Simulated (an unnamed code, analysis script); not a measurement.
Entries from a set of simulations; values are calculated unless marked as measured.

EuO: spin spirals and exchange. It takes space group Fm-3m (No. 225, cubic). Conventional cell: a = 5.144 Å, b = 5.144 Å, c = 5.144 Å, α = 90.00°, β = 90.00°, γ = 90.00°. Nearest to Eu lie 6 O at 2.57 Å. O has 6 Eu at 2.57 Å nearest. Farther neighbours and most contacts between anions are not listed. The calculation used PBE, PAW set soft_2; spin spirals by the generalised Bloch theorem, no spin–orbit coupling (and 2 further levels or steps) in the unnamed code and analysis script 1, with cutoff 420 eV, 12×12×12 k-mesh, Fermi-Dirac occupations, smearing width 0.05 eV, cone angle 90 °, wavevectors 10, starting moments 6.62 0 μB in one of its runs. The highest frozen magnon on the path is 27.5 meV. The lowest point of the path is q = 0 and the highest point is 47.9 meV a magnetic atom. No spiral that was run lies below the ferromagnetic state at q = 0, and winding the moments costs up to 47.9 meV a magnetic atom. The moments change by at most 1 % from their size at q = 0, so they are nearly rigid. No spin model is given, since the independent points are too few for the number of shells that the script fitted.

```xyz
2
Lattice="0.0000 2.5720 2.5720 2.5720 0.0000 2.5720 2.5720 2.5720 0.0000" Properties=species:S:1:pos:R:3 pbc="T T T"
Eu    0.0000    0.0000    0.0000
O     2.5720    2.5720    2.5720
```

Measured cost of this study's runs, whether or not they are used above (unnamed code, EuO, 2 atoms, cutoff 420 eV), on shared hosts:

| run | level | k-mesh | hardware | runs | wall time |
| --- | --- | --- | --- | --- | --- |
| SCF | PBE, spin-polarised | 10×10×10 | 1 thread of Arm Neoverse V2 | 1 | 5 s |
| SCF, from a saved state | PBE, spin-polarised | 13×13×13 | 4 threads of Arm Neoverse V2 | 1 | 1.4 s |
| SCF, from a saved state | PBE, spin spiral | 12×12×12 | 1 thread of Arm Neoverse V2 | 10 | 39 s to 12 min each |

Each time is that of one step. Some steps read the files of earlier runs, which need not all be listed here.

[Logs and program files are shortened in this print: banners, set-up blocks, solver, clock and traceback lines can be left out without a mark of their own.]

[Logs are printed without paths, hosts, clocks, repeated set-up lines and the standing remarks that a program may print on its own settings, such as how far it seeks lower states.]

[Hosts, paths, dates, database ids (printed as entryN), source tags and the programs' standing remarks are cut or masked in the printed files.]
